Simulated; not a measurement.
# Which settings does a film's induced dipole need? RbBr (001); BaTiO3 (001), TiO2 faces; RbMgF3 (001), MgF2 faces; and others

Insulating films are put in a field, and one input is changed at a time (r2SCAN brings its own, higher cutoff). Which short cuts are safe at the 1 % level, and how do they compare with the choice of functional?

Set-up. Plane waves with PAW datasets (the program's set soft_2). Unrelaxed symmetric films; the reference is PBE at the default cutoff, the mesh listed, 18 Å of vacuum, 0.1 V/Å and an SCF threshold of 1e-10 eV. It gives the electronic response, atoms held, as p/(ε₀AE) in Å: induced dipole p over cell area A and outer field E, the thickness of a perfect conductor with that dipole. The other columns give the change in per cent.

Results:

| film | mesh | reference (Å) | 250 eV | 2×2 mesh (2×1 if oblong) | 10 Å vacuum | 0.3 V/Å | threshold 1e-4 | threshold 1e-6 | LDA | r2SCAN |
| --- | --- | --- | --- | --- | --- | --- | --- | --- | --- | --- |
| RbBr (001) | 6×6 | 10.59 | −0.2 | +0.3 | −0.1 | +0.1 | 0.0 | 0.0 | +1.4 | −2.9 |
| BaTiO3 (001), TiO2 faces | 8×8 | 8.93 | +0.2 | +1.2 | −0.1 | 0.0 | +4.5 | −0.2 | +0.1 | −1.8 |
| RbMgF3 (001), MgF2 faces | 6×6 | 5.95 | −0.4 | +0.1 | 0.0 | 0.0 | +0.2 | 0.0 | +1.0 | −3.5 |
| CsCaF3 (001), CaF2 faces | 6×6 | 6.68 | −0.6 | +0.2 | 0.0 | 0.0 | 0.0 | 0.0 | +0.8 | −3.5 |
| KCl (001) | 6×6 | 9.16 | −0.1 | +0.3 | −0.1 | +0.1 | 0.0 | 0.0 | +1.9 | −2.7 |
| NaMgF3 (001), NaF faces | 8×8 | 4.99 | −0.7 | +0.4 | 0.0 | +0.1 | +0.1 | 0.0 | +1.0 | −5.0 |
| PbZrO3 (001), ZrO2 faces | 6×6 | 9.48 | +0.2 | +1.3 | −0.1 | 0.0 | −0.5 | −0.1 | +0.1 | −1.8 |

**Reading.** Within 1 % on every film: 250 eV, 10 Å vacuum, 0.3 V/Å and threshold 1e-6. The riskiest is “threshold 1e-4”, off by up to 4.5 % (BaTiO3 (001), TiO2 faces). LDA moves the result by +0.1 to +1.9 % and r2SCAN by −5.0 to −1.8 %. So the step from PBE to r2SCAN outweighs every short cut, by the largest changes.

What the numbers leave out: Occupations are fixed; runs at Γ alone were made too and are not listed, nor are films whose bands come near to overlapping. An ε taken from such thicknesses carries their relative error times about ε − 1. Perovskites are taken as ideal cubic. Each short cut was tried alone. The table is a selection: not every member that was run is listed.

Wall times in the study that this comes from, which may hold more runs than are used here (SCF), on shared hosts:

| level | formula | atoms | k-mesh | cutoff | hardware | runs | wall time |
| --- | --- | --- | --- | --- | --- | --- | --- |
| PBE | RbBr; Zr3Pb2O8 | 10 to 13 | 1×1×1 to 12×12×1 | 250 eV to 1800 eV | 4 threads of Intel Xeon Platinum 8488C (Sapphire Rapids) | 38 | 1.1 to 68 s each |
| LDA | RbBr; Zr3Pb2O8 | 10 to 13 | 6×6×1 | 420 eV | 4 threads of Intel Xeon Platinum 8488C (Sapphire Rapids) | 2 | 8.4 to 8.5 s each |
| r2SCAN | RbBr; Zr3Pb2O8 | 10 to 13 | 6×6×1 | 500 eV | 4 threads of Intel Xeon Platinum 8488C (Sapphire Rapids) | 2 | 16 to 17 s each |
| PBE | Ba2Ti3O8 | 13 | 2×2×1 to 16×16×1 | 250 eV to 1380 eV | 4 threads of AMD EPYC 9R45 (Zen 5) | 18 | 1.3 to 39 s each |
| LDA | Ba2Ti3O8 | 13 | 8×8×1 | 420 eV | 4 threads of AMD EPYC 9R45 (Zen 5) | 1 | 6.6 s |
| r2SCAN | Ba2Ti3O8 | 13 | 8×8×1 | 500 eV | 4 threads of AMD EPYC 9R45 (Zen 5) | 1 | 10 s |
| PBE | Rb2Mg3F8 | 13 | 1×1×1 to 12×12×1 | 250 eV to 1500 eV | 4 threads of AMD EPYC 7R43 (Zen 3) | 19 | 1.7 to 99 s each |
| LDA | Rb2Mg3F8 | 13 | 6×6×1 | 420 eV | 4 threads of AMD EPYC 7R43 (Zen 3) | 1 | 11 s |
| r2SCAN | Rb2Mg3F8 | 13 | 6×6×1 | 500 eV | 4 threads of AMD EPYC 7R43 (Zen 3) | 1 | 20 s |
| PBE | Cs2Ca3F8 | 13 | 1×1×1 to 12×12×1 | 250 eV to 1500 eV | 4 threads of Intel Xeon 6975P-C (Granite Rapids) | 19 | 0.93 to 49 s each |
| LDA | Cs2Ca3F8 | 13 | 6×6×1 | 420 eV | 4 threads of Intel Xeon 6975P-C (Granite Rapids) | 1 | 6.8 s |
| r2SCAN | Cs2Ca3F8 | 13 | 6×6×1 | 500 eV | 4 threads of Intel Xeon 6975P-C (Granite Rapids) | 1 | 14 s |
| PBE | KCl; Na3Mg2F7 | 10 to 12 | 1×1×1 to 16×16×1 | 250 eV to 1500 eV | 4 threads of Intel Xeon Platinum 8375C at 2.90GHz (Ice Lake) | 38 | 1.5 to 68 s each |
| LDA | KCl; Na3Mg2F7 | 10 to 12 | 6×6×1 to 8×8×1 | 420 eV | 4 threads of Intel Xeon Platinum 8375C at 2.90GHz (Ice Lake) | 2 | 7.2 to 10 s each |
| r2SCAN | KCl; Na3Mg2F7 | 10 to 12 | 6×6×1 to 8×8×1 | 500 eV | 4 threads of Intel Xeon Platinum 8375C at 2.90GHz (Ice Lake) | 2 | 17 to 19 s each |
